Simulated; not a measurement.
Reaction (SMILES): CC(C)O [propan-2-ol] + 2 C (CH4) → 2 CC (C2H6) [ethane] + OC (CH4O)

Wanted: bond separation energy (electronic), in kcal/mol. Conventions: valence correlation only; non-relativistic; 6-31G* and kin with 6d, 5d where marked; dispersion terms only where a functional's name holds one; spin-orbit terms left out. CBS marks a two-point X^-3 extrapolation of the correlation energy; Hartree-Fock from the larger set. The bracket is a focal-point correction in the basis named. Ab initio and DFT rows: single points at B3LYP-D3(BJ) geometries.

```
species    coefficient  E at MP2/6-31G*, Eh  E at PBE0/def2-TZVPD, Eh
---------  -----------  ----------------------------  ---------------------------------
CC(C)O              -1                    -193.68940                         -194.20622
C (CH4)             -2                     -40.33255                          -40.47422
CC (C2H6)           +2                     -79.49472                          -79.75036
CO (CH4O)           +1                    -115.34601                         -115.63936
```

Coupled cluster is a level with limits of its own, used here on species with T1 under 0.025 (0.045 for open shells) and stable references: RI-MP2/CBS(cc-pVTZ,cc-pVQZ)+[CCSD(T)-MP2]/cc-pVTZ. Value to compare with, RI-MP2/CBS(cc-pVTZ,cc-pVQZ)+[CCSD(T)-MP2]/cc-pVTZ: 11.1 kcal/mol. 1 Eh = 627.5095 kcal/mol.

Task: Work the quantity out at each level, and compare with RI-MP2/CBS(cc-pVTZ,cc-pVQZ)+[CCSD(T)-MP2]/cc-pVTZ.

Result: 
- MP2/6-31G*: the sum of coefficient times E is 0.01905 Eh, or 11.95 kcal/mol. Result: 12.0 kcal/mol. Its difference against RI-MP2/CBS(cc-pVTZ,cc-pVQZ)+[CCSD(T)-MP2]/cc-pVTZ is 0.9 kcal/mol.
- PBE0/def2-TZVPD: the sum of coefficient times E is 0.01458 Eh, or 9.15 kcal/mol. Result: 9.1 kcal/mol. Its difference against RI-MP2/CBS(cc-pVTZ,cc-pVQZ)+[CCSD(T)-MP2]/cc-pVTZ is -2.0 kcal/mol.
